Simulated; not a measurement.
# 1T-PbS2 monolayer in a perpendicular field

What dipole does a perpendicular field induce in the 1T-PbS2 monolayer, and does the gap follow? A positive field points along +c.

Main program and level: unnamed code; plane-wave DFT, PBE-D3(BJ), built-in PAW (set soft_1); PAW set soft_1.

## Step 1: Set-up

The cell holds 3 atoms: 2 S and 1 Pb. Its edges and angles: a = 3.416 Å, b = 3.416 Å, c = 36.378 Å, α = 90.0°, β = 90.0°, γ = 120.0°. Vacuum lies along c.

## Step 2: Relaxation

The starting cell is a guess, so the in-plane lattice and the atoms are relaxed first, with the slab cut off from its images along the normal.

input.yaml reads:

```yaml
crystal:
  lattice:
    - [3.416342, 0.0, 0.0]
    - [-1.708171, 2.95863896, 0.0]
    - [0.0, 0.0, 36.3780528596]
  atoms:
    - { symbol: S, position: [0.6666666667, 0.3333333333, 0.4631913661] }
    - { symbol: Pb, position: [0.0, 0.0, 0.5] }
    - { symbol: S, position: [0.3333333333, 0.6666666667, 0.5368086339] }
  periodic: [true, true, false]
kpoints:
  mp_grid: { grid: [12, 12, 1] }
hamiltonian:
  xc: pbe
  dispersion: d3bj
  pseudopotentials: { kind: paw, paw: { folder: soft_1 } }
scf:
  occupations: { method: fermi_dirac, width: 0.05 }
  convergence: { dr2_threshold: 1.0e-09 }
relax:
  f_tol: 0.004
  max_steps: 90
  cell: {}
output:
  write_potential: true
  write_density: true
  volumetric_format: npy
```

Command:

```console
$ dft run input.yaml --threads 2 --pin off --max-ram 3072MiB --backend cpu --events-out ev --progress --plain --runs-dir out
```

Numbers of over 12 decimals in the logs are rounded to 6 here.

What it wrote:

```text
Warning: relax.cell: scf.convergence.dr2_threshold = 1e-9 eV is looser than the 1.86644904677e-10 eV advised for a relaxation that steers and ends on the stress (1e-10 eV for each atom of the cell: 3, times the square of relax.cell.stress_2d_tol = 0.05 N/m over 12.7 Å (the atoms' height at the walk's start and 5 Å past either face), 3.944e-2 GPa, over a crystal's default 0.05). What an SCF threshold leaves in a stress goes as its square root, and in the free energy as the threshold itself, and one threshold admits the most on a small cell: [figures from the program's tests cut] Set scf.convergence.dr2_threshold to 1.86644904677e-10 eV or tighter. [rest of the remark cut]
Engine: dft, aarch64-unknown-linux-gnu
Pseudopotentials: kind: paw
Pseudopotential: S, paw, valence charge 6, recommended cutoff 420 eV (normal), soft_1/S.paw
Pseudopotential: Pb, paw, valence charge 14, recommended cutoff 420 eV (normal), soft_1/Pb.paw
Functional definition: PBE
  parameter kappa = 0.804
  parameter beta = 0.066725
  exchange = pbe_x(kappa = kappa, mu = beta*pi^2/3)
  correlation = pbe_c(beta = beta)
Crystal: 3 atoms, lattice volume = 367.699 Å³
Basis set: ecut = 420 eV, 7165 PW (Γ), exchange–correlation on 48×48×500 points (8 copies of the dense FFT grid, shifted against one another)
Bands: 17, of which v1, the nominal top of the filled ones, is band 13 counted from 1 (12 counted from 0)
Symmetry: 12 space group operations
Space group: P-3m1 (ITA 164), of the structure as read, at distance tolerance 7.2e-5 Å
k-points: 19 of 144
Non-local potential: S, projectors of the file, l = 0: 2, l = 1: 2, l = 2: 1
Non-local potential: Pb, projectors of the file, l = 0: 2, l = 1: 2, l = 2: 2, l = 3: 1
PAW form: soft (Blöchl's): semilocal exchange-correlation on the pseudo side does not see the compensation charge
PAW one-centre angular grid: S, 110 points (default); XC on 64 Gauss nodes
PAW one-centre angular grid: Pb, 590 points (default); XC on 64 Gauss nodes
Initial density: superposition of atomic densities (neutral atoms: chi_scale 0, normalization atom)
Initial wavefunctions: pseudopotential atomic-orbital guess
Functional: x = pbe(κ = 0.804, μ = 0.219515), c = pbe(β = 0.066725)
SCF iter   1: F=—  HF=-13711.543146 eV  |F-HF|=—  |Δ(HF+E_count)|=         —  Δρ=2.16e-2  dr2=2.02e0  ethr=3.10e-3  ⟨swp⟩=23.4  Hψ=4968  notcnv=0
preconditioner: auto → Resta (q_TF=auto, 1.754 Å⁻¹)  ε∞=1.4  [insulator: Δε(μ)=1.737 eV  Ē_g=15.152 eV  σ=0.050 eV  W_gap=1.00  n_scr=20 (ndim 8)  ℏωp=9.9 eV  f_vac=0.808  D(μ)=0.00/eV (n_scr^D=0)  ε∞_Penn≈1.4  vacuum switching on, ρ_ref=1.7e-2 e/Å³]
SCF iter   2: F=—  HF=-13710.893843 eV  |F-HF|=—  |Δ(HF+E_count)|=   6.49e-1  Δρ=8.68e-3  dr2=1.69e-1  ethr=3.10e-3  ⟨swp⟩=5.0  Hψ=1074  notcnv=0
SCF iter   3: F=—  HF=-13710.887111 eV  |F-HF|=—  |Δ(HF+E_count)|=   6.73e-3  Δρ=3.10e-3  dr2=3.13e-2  ethr=6.49e-4  ⟨swp⟩=5.2  Hψ=921  notcnv=0
SCF iter   4: F=—  HF=-13710.885306 eV  |F-HF|=—  |Δ(HF+E_count)|=   1.80e-3  Δρ=1.00e-3  dr2=3.91e-3  ethr=1.21e-4  ⟨swp⟩=4.4  Hψ=791  notcnv=0
SCF iter   5: F=—  HF=-13710.885131 eV  |F-HF|=—  |Δ(HF+E_count)|=   1.74e-4  Δρ=1.67e-4  dr2=6.58e-5  ethr=1.50e-5  ⟨swp⟩=3.5  Hψ=683  notcnv=0
SCF iter   6: F=—  HF=-13710.885178 eV  |F-HF|=—  |Δ(HF+E_count)|=   4.70e-5  Δρ=4.62e-5  dr2=5.60e-6  ethr=2.53e-7  ⟨swp⟩=3.8  Hψ=828  notcnv=0
SCF iter   7: F=—  HF=-13710.885178 eV  |F-HF|=—  |Δ(HF+E_count)|=   5.00e-7  Δρ=1.31e-5  dr2=8.44e-7  ethr=2.15e-8  ⟨swp⟩=3.8  Hψ=747  notcnv=0
SCF iter   8: F=—  HF=-13710.885099 eV  |F-HF|=—  |Δ(HF+E_count)|=   7.88e-5  Δρ=5.42e-6  dr2=1.34e-7  ethr=3.25e-9  ⟨swp⟩=3.0  Hψ=589  notcnv=0
SCF iter   9: F=-13710.885099 eV  HF=-13710.885099 eV  |F-HF|=5.46e-10  |Δ(HF+E_count)|=   3.67e-8  Δρ=4.47e-7  dr2=9.41e-10  ethr=3.85e-12  ⟨swp⟩=14.1  Hψ=3846  notcnv=0
SCF 1 converged in 9 iterations: F = -13710.885099 eV  dr2 = 9.41e-10
  greatest PAW one-centre occupation: 0.984 electrons in one spin orbital (limit 2), on the Pb atom at site 1 (counted from 0), in its partial waves of l = 2
relax step   1: F+E_penalty+E_count = -13710.88509919 eV  Δ(F+E_penalty+E_count) = +0.000e0 eV  max|allowed force component| = 5.657e0 eV/Å  Δτ_max = 0.0000 Å  P = +27.739 N/m  Ω = 367.699 Å³  fix = [c, alpha, beta]  reactions: c +0.000 N/m  (9 SCF iters, accepted)
Crystal: 3 atoms, lattice volume = 377.576 Å³
Basis set: ecut = 420 eV, 7327 PW (Γ), exchange–correlation on 48×48×500 points (8 copies of the dense FFT grid, shifted against one another)
Initial density: handed on by an earlier stage of this run
Initial wavefunctions: those handed on with the density
iter 1 solved again at ethr=4.92e-4 eV; its pass at ethr=3.10e-3 eV (dr2=1.28e-1 eV) is discarded
SCF iter   1: F=—  HF=-13712.684759 eV  |F-HF|=—  |Δ(HF+E_count)|=         —  Δρ=5.16e-3  dr2=1.29e-1  ethr=4.92e-4  ⟨swp⟩=2.3  Hψ=3832  notcnv=0
preconditioner: auto → Resta (q_TF=auto, 1.747 Å⁻¹)  ε∞=1.4  [insulator: Δε(μ)=0.652 eV  Ē_g=14.570 eV  σ=0.050 eV  W_gap=1.00  n_scr=20 (ndim 8)  ℏωp=9.7 eV  f_vac=0.804  D(μ)=0.00/eV (n_scr^D=0)  ε∞_Penn≈1.4  vacuum switching on, ρ_ref=1.5e-2 e/Å³]
SCF iter   2: F=—  HF=-13712.650801 eV  |F-HF|=—  |Δ(HF+E_count)|=   3.40e-2  Δρ=2.10e-3  dr2=1.57e-2  ethr=4.92e-4  ⟨swp⟩=4.3  Hψ=685  notcnv=0
SCF iter   3: F=—  HF=-13712.648538 eV  |F-HF|=—  |Δ(HF+E_count)|=   2.26e-3  Δρ=9.75e-4  dr2=3.84e-3  ethr=6.03e-5  ⟨swp⟩=3.3  Hψ=759  notcnv=0
SCF iter   4: F=—  HF=-13712.648234 eV  |F-HF|=—  |Δ(HF+E_count)|=   3.03e-4  Δρ=2.68e-4  dr2=2.32e-4  ethr=1.48e-5  ⟨swp⟩=3.2  Hψ=656  notcnv=0
SCF iter   5: F=—  HF=-13712.648235 eV  |F-HF|=—  |Δ(HF+E_count)|=   6.98e-7  Δρ=7.24e-5  dr2=1.12e-5  ethr=8.92e-7  ⟨swp⟩=3.6  Hψ=737  notcnv=0
SCF iter   6: F=—  HF=-13712.648174 eV  |F-HF|=—  |Δ(HF+E_count)|=   6.11e-5  Δρ=6.85e-6  dr2=1.58e-7  ethr=4.30e-8  ⟨swp⟩=3.5  Hψ=746  notcnv=0
SCF iter   7: F=—  HF=-13712.648094 eV  |F-HF|=—  |Δ(HF+E_count)|=   7.97e-5  Δρ=1.35e-6  dr2=1.28e-8  ethr=6.09e-10  ⟨swp⟩=3.7  Hψ=835  notcnv=0
SCF iter   8: F=-13712.648094 eV  HF=-13712.648094 eV  |F-HF|=5.35e-10  |Δ(HF+E_count)|=   2.80e-9  Δρ=3.00e-7  dr2=6.88e-10  ethr=3.85e-12  ⟨swp⟩=11.8  Hψ=3403  notcnv=0
SCF 2 converged in 8 iterations: F = -13712.648094 eV  dr2 = 6.88e-10
relax step   2: F+E_penalty+E_count = -13712.64809403 eV  Δ(F+E_penalty+E_count) = -1.763e0 eV  max|allowed force component| = 1.842e0 eV/Å  Δτ_max = 0.1951 Å  P = +14.154 N/m  Ω = 377.576 Å³  energy of the carried Pulay correction = -3.845e-4 eV  fix = [c, alpha, beta]  reactions: c +0.000 N/m  (8 SCF iters, accepted)
Crystal: 3 atoms, lattice volume = 413.831 Å³
[...]
SCF iter   7: F=—  HF=-13713.280585 eV  |F-HF|=—  |Δ(HF+E_count)|=   8.05e-5  Δρ=2.21e-6  dr2=1.48e-8  ethr=7.53e-10  ⟨swp⟩=3.6  Hψ=807  notcnv=0
SCF iter   8: F=-13713.280585 eV  HF=-13713.280585 eV  |F-HF|=3.64e-11  |Δ(HF+E_count)|=   1.02e-8  Δρ=4.83e-7  dr2=8.18e-10  ethr=3.85e-12  ⟨swp⟩=11.9  Hψ=3308  notcnv=0
SCF 3 converged in 8 iterations: F = -13713.280585 eV  dr2 = 8.18e-10
  greatest PAW one-centre occupation: 0.983 electrons in one spin orbital (limit 2), on the Pb atom at site 1 (counted from 0), in its partial waves of l = 2
relax step   3: F+E_penalty+E_count = -13713.28058543 eV  Δ(F+E_penalty+E_count) = -6.325e-1 eV  max|allowed force component| = 7.478e-1 eV/Å  Δτ_max = 0.0136 Å  P = +5.788 N/m  Ω = 413.831 Å³  energy of the carried Pulay correction = -1.713e-3 eV  fix = [c, alpha, beta]  reactions: c +0.000 N/m  (8 SCF iters, accepted)
[...]
relax step   4: F+E_penalty+E_count = -13713.45981885 eV  Δ(F+E_penalty+E_count) = -1.792e-1 eV  max|allowed force component| = 2.167e-1 eV/Å  Δτ_max = 0.0020 Å  P = +1.526 N/m  Ω = 443.297 Å³  energy of the carried Pulay correction = -2.705e-3 eV  fix = [c, alpha, beta]  reactions: c +0.000 N/m  (8 SCF iters, accepted)
[...]
relax step   5: F+E_penalty+E_count = -13713.47675148 eV  Δ(F+E_penalty+E_count) = -1.693e-2 eV  max|allowed force component| = 4.044e-2 eV/Å  Δτ_max = 0.0029 Å  P = +0.257 N/m  Ω = 454.300 Å³  energy of the carried Pulay correction = -3.058e-3 eV  fix = [c, alpha, beta]  reactions: c +0.000 N/m  (8 SCF iters, accepted)
[...]
relax step   6: F+E_penalty+E_count = -13713.47724397 eV  Δ(F+E_penalty+E_count) = -4.925e-4 eV  max|allowed force component| = 1.683e-4 eV/Å  Δτ_max = 0.0016 Å  P = +0.015 N/m  Ω = 456.428 Å³  energy of the carried Pulay correction = -3.125e-3 eV  fix = [c, alpha, beta]  reactions: c +0.000 N/m  (6 SCF iters, accepted)
[...]
relax step   7: F+E_penalty+E_count = -13713.48211421 eV  Δ(F+E_penalty+E_count) = -4.870e-3 eV  max|allowed force component| = 7.072e-4 eV/Å  Δτ_max = 0.0000 Å  P = +0.090 N/m  Ω = 456.428 Å³  fix = [c, alpha, beta]  reactions: c +0.000 N/m  stress off target by 8.96e-2 N/m on what of the cell is left free  SCF on the basis re-selected at this cell (its energy is not comparable with the rows above)  (6 SCF iters)
[...]
relax step   8: F+E_penalty+E_count = -13713.48218525 eV  Δ(F+E_penalty+E_count) = -7.104e-5 eV  max|allowed force component| = 2.070e-3 eV/Å  Δτ_max = 0.0014 Å  P = +0.007 N/m  Ω = 457.493 Å³  energy of the carried Pulay correction = -2.083e-5 eV  fix = [c, alpha, beta]  reactions: c +0.000 N/m  (6 SCF iters, accepted)
iter 1 solved again at ethr=6.02e-6 eV; its pass at ethr=3.10e-3 eV (dr2=1.56e-3 eV) is discarded
SCF iter   1: F=—  HF=-13713.482243 eV  |F-HF|=—  |Δ(HF+E_count)|=         —  Δρ=4.79e-6  dr2=1.72e-7  ethr=6.02e-6  ⟨swp⟩=4.5  Hψ=4797  notcnv=0
eigensolver tolerance schedule: the retry pair's looser diagonalisation over-reported the residual by 9085.11 of it (diagonalisation noise at an unbounded share of the residual, at the tolerance the schedule requests for it); recorded, not acted on — ethr = c·dr2/N_el stays at c = 1.0e-1
preconditioner: auto → Resta (q_TF=auto, 1.692 Å⁻¹)  ε∞=1.4  [insulator: Δε(μ)=0.704 eV  Ē_g=13.655 eV  σ=0.050 eV  W_gap=1.00  n_scr=18 (ndim 8)  ℏωp=8.9 eV  f_vac=0.805  D(μ)=0.00/eV (n_scr^D=0)  ε∞_Penn≈1.4  vacuum switching on, ρ_ref=1.4e-2 e/Å³]
SCF iter   2: F=—  HF=-13713.482200 eV  |F-HF|=—  |Δ(HF+E_count)|=   4.35e-5  Δρ=4.38e-6  dr2=2.53e-7  ethr=6.62e-10  ⟨swp⟩=6.3  Hψ=1302  notcnv=0
SCF iter   3: F=—  HF=-13713.482202 eV  |F-HF|=—  |Δ(HF+E_count)|=   2.01e-6  Δρ=2.38e-6  dr2=5.00e-8  ethr=6.62e-10  ⟨swp⟩=2.1  Hψ=397  notcnv=0
SCF iter   4: F=—  HF=-13713.482204 eV  |F-HF|=—  |Δ(HF+E_count)|=   1.81e-6  Δρ=1.38e-6  dr2=1.57e-8  ethr=1.92e-10  ⟨swp⟩=2.6  Hψ=458  notcnv=0
SCF iter   5: F=-13713.482207 eV  HF=-13713.482206 eV  |F-HF|=2.80e-7  |Δ(HF+E_count)|=   2.72e-6  Δρ=2.53e-7  dr2=3.46e-10  ethr=3.85e-12  ⟨swp⟩=15.7  Hψ=3526  notcnv=0
SCF 9 converged in 5 iterations: F = -13713.482207 eV  dr2 = 3.46e-10
relax step   9: F+E_penalty+E_count = -13713.48220661 eV  Δ(F+E_penalty+E_count) = -2.136e-5 eV  max|allowed force component| = 2.078e-3 eV/Å  Δτ_max = 0.0000 Å  P = +0.007 N/m  Ω = 457.493 Å³  fix = [c, alpha, beta]  reactions: c +0.000 N/m  stress off target by 6.70e-3 N/m on what of the cell is left free  SCF on the basis re-selected at this cell (its energy is not comparable with the rows above)  (5 SCF iters)
basis re-selected at this cell: Δ(F+E_penalty+E_count) = -2.136e-5 eV, ΔP = -0.000 N/m vs the last step (what re-selecting the basis moved, of the pressure what is left beyond the Pulay correction that the steps carried, after the strain that the cell walked since its last selection, with what the two solves' SCF thresholds leave and, on support functions, any second-order correction that the steps lacked; it is no m [...]
WARN: The input density's exchange-correlation potential varies sharply where the density is thin. Do not read a vacuum level from v_tot or v_xc, or from such a field of the output density. On a cell that repeats whose density bears no net charge and no dipole along the vacuum's axis use v_es (v_loc + v_h of the components); under efield.dipole_correction with no amplitude use v_es + v_field, which holds any external [...]
SCF converged after 5 iterations
Free energy (F): -13713.482207 eV
Harris-Foulkes:  -13713.482206 eV  (|F-HF|=2.80e-7)
Internal energy: -13713.482127 eV  (E = F + TS)
E sigma→0 (E₀):  -13713.482167 eV
Entropy (-TS):   -0.000080 eV (-0.027 meV/atom)
Fermi energy:    -6.324019 eV
--- Per-component energies (eV) ---
  E_band       = -409.825697
  E_kinetic    = 502.906037
  E_local      = -38923.318127  (includes V_loc(G=0)·N_el)
  E_nonlocal   = 378.959596
  E_hartree    = 19115.241323
  E_xc         = -378.329737
  E_vxc        = -297.009493  (∫ρ·V_xc dr)
  E_paw        = -11618.613848  (= ΣΔE_a)
  E_vpaw       = -301.845085  (= ΣTr[D̂ρ^β])
  E_aug_tail   = -0.000008  (compensation charges beyond the density's cutoff)
  E_ewald      = 17210.338733
  E_disp       = -0.666096  (pairwise vdW)
  E_smearing   = -0.000080  (= −TS)
  E_closure    = 0.000000  (closes the sum)
  Σ components = -13713.482207   (vs F -13713.482207, Δ=0.00e0)
--- Forces (eV/Å), atoms counted from 1 ---
  atom   1  S      0.00000000    -0.00000000     0.00207818
  atom   2  Pb     0.00000000     0.00000000     0.00000000
  atom   3  S     -0.00000000     0.00000000    -0.00207818
  max |Σ_I F_I| component: 9.25e-18 eV/Å
--- 2D stress c σ (N/m, compression-positive) ---
        0.006698      -0.000000      -0.000000
       -0.000000       0.006698      -0.000000
       -0.000000      -0.000000       0.000000
  P = ½ c Tr σ = 0.0067 N/m
--- Band table (eV; the first three rows and the last of 19) ---
  k-point 0: bands = [... 9 lower, -7.2554, -7.2554, -6.7223, -6.7223, -5.4965, -3.0320, -1.2703, -1.2703]
  k-point 1: bands = [... 9 lower, -7.5678, -7.3978, -7.0230, -6.7112, -5.2330, -2.6730, -1.4781, -1.1342]
  k-point 2: bands = [... 9 lower, -7.7209, -7.6899, -7.4290, -6.7239, -4.9992, -2.2348, -1.3469, -0.8190]
  k-point 18: bands = [... 9 lower, -9.8196, -9.4867, -7.2838, -7.2838, -5.1980, -0.9754, -0.9754, 0.4011]
  the weakly bound empty levels are not read free of the cell's end (no_gap_told)
--- Relaxed structure (7 steps of the walk, 7 accepted, 2 SCFs on fresh bases) ---
  F+E_penalty+E_count = -13713.48220661 eV   max|allowed force component| = 2.078e-3 eV/Å   (the final SCF, on the basis selected at the relaxed cell)
  cell:  # Å, volume = 457.4926 Å³
    - [3.810720, 0.0, 0]
    - [-1.905360, 3.300180, 0]
    - [0, 0, 36.3780528596]
  atoms:
    - { symbol: S, position: [0.666667, 0.333333, 0.457316] }
    - { symbol: Pb, position: [0, 0, 0.5] }
    - { symbol: S, position: [0.333333, 0.666667, 0.542684] }
```

Wall time 32 s (2 threads of Arm Neoverse V2, shared host); peak memory 0.64 GiB.

Relaxation path:

| step | energy less that of the first step (eV) | largest force component (eV/Å) | volume (Å³) |
| --- | --- | --- | --- |
| 1 | 0.0000 | 5.6572 | 367.70 |
| 2 | -1.7630 | 1.8422 | 377.58 |
| 3 | -2.3955 | 0.7478 | 413.83 |
| 4 | -2.5747 | 0.2167 | 443.30 |
| 5 | -2.5917 | 0.0404 | 454.30 |
| 6 | -2.5921 | 0.0002 | 456.43 |
| 7* | -2.5970 | 0.0007 | 456.43 |
| 8 | -2.5971 | 0.0021 | 457.49 |
| 9* | -2.5971 | 0.0021 | 457.49 |

Relaxation steps marked * repeat the geometry before them on a plane-wave basis chosen anew for their cell, so energy and pressure can jump there.

Forces are held to the 12 operations that the run works with; a distortion that breaks them can't arise in this run.

```
cell as run  before  after   change
      a (Å)   3.416  3.811  +11.5 %
      b (Å)   3.416  3.811  +11.5 %
```

The atoms that moved most (Å, along periodic axes as changes of fractional coordinates times the final cell, across vacuum about the mean position):

```
atom     dx     dy      dz  length
  S3  0.000  0.000   0.214   0.214
  S1  0.000  0.000  -0.214   0.214
```

Final coordinates:

```xyz
3
Lattice="3.8107 0.0000 0.0000 -1.9054 3.3002 0.0000 0.0000 0.0000 36.3781" Properties=species:S:1:pos:R:3
S     1.9054    1.1001   16.6363
Pb    0.0000    0.0000   18.1890
S     0.0000    2.2001   19.7418
```

The lattice constant a goes from 3.416 to 3.811 Å.

(Continued in part 2 of 3.)

[Logs are printed without paths, hosts, clocks, repeated set-up lines and the standing remarks that a program may print on its own settings, such as how far it seeks lower states.]

[Hosts, paths, dates, database ids (printed as entryN), source tags and the programs' standing remarks are cut or masked in the printed files.]

[Maps of the electrostatic potential energy from the program leave out the sawtooth potential of an applied field or a dipole correction, so their vacuum need not be flat; planar profiles and work functions include it.]
